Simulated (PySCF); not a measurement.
Gas-phase reaction: CH₂CF₂ + 2 C₄H₆ (butadiene) = 2 C₂HF + 2 C₃H₆ (propylene)

Energies from PySCF, thermal terms from the rigid-rotor harmonic-oscillator model, ideal gas at 1 bar. † marks an energy on the PBE0/def2-TZVP geometry and frequencies. MP2 and CCSD(T) freeze the core. All species are closed-shell singlets. B3LYP is the form with VWN-RPA correlation. MP2 isn't extrapolated to the basis-set limit. CCSD(T) isn't extrapolated to the basis-set limit.

```csv
level,"ΔH°(298 K), kJ"
B3LYP/def2-TZVP†,…
CCSD(T)/def2-TZVPP†,378
HF/def2-TZVP†,371
M06-2X/def2-TZVP†,368
MP2/def2-SVP†,…
PBE0/def2-QZVP†,…
```

Question: Complete the blanks.

Answer: 
- B3LYP/def2-TZVP†, ΔH°(298 K), kJ: 379
- MP2/def2-SVP†, ΔH°(298 K), kJ: 362
- PBE0/def2-QZVP†, ΔH°(298 K), kJ: 398
